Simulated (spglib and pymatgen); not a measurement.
# Nb(FeGe)$_{6}$: a form to analyse

Here is the system:

```xyz
13
Lattice="5.0149 0.0000 0.0000 -2.5075 4.3430 0.0000 0.0000 0.0000 8.1455" Properties=species:S:1:pos:R:3 pbc="T T T"
Nb     0.0000     0.0000     0.0000
Fe    -1.2537     2.1715     6.1163
Fe    -1.2537     2.1715     2.0292
Fe     2.5075     0.0000     6.1163
Fe     2.5075     0.0000     2.0292
Fe     1.2537     2.1715     6.1163
Fe     1.2537     2.1715     2.0292
Ge     0.0000     0.0000     5.3970
Ge     0.0000     0.0000     2.7485
Ge     0.0000     2.8954     4.0728
Ge     2.5075     1.4477     4.0728
Ge     0.0000     2.8954     0.0000
Ge     2.5075     1.4477     0.0000
```

Determine the space group and list the independent atoms.

Hexagonal, point group 6/mmm, Pearson symbol hP13; the primitive cell holds 13 atoms. Sites, in one of the equivalent choices of origin:

Space group P6/mmm (No. 191); a = 5.0149 Å, b = 5.0149 Å, c = 8.1455 Å, α = 90.00°, β = 90.00°, γ = 120.00°

```
atom  site  symmetry       x       y       z
----  ----  --------  ------  ------  ------
Nb      1a     6/mmm  0.0000  0.0000  0.0000
Fe      6i       2mm  0.5000  0.5000  0.2491
Ge      2e       6mm  0.0000  0.0000  0.3374
Ge      2d      -6m2  0.3333  0.6667  0.5000
Ge      2c      -6m2  0.3333  0.6667  0.0000
```

Structure: Materials Project mp-19887, relaxed with DFT. Analysis: spglib and pymatgen, 0.01 Å.
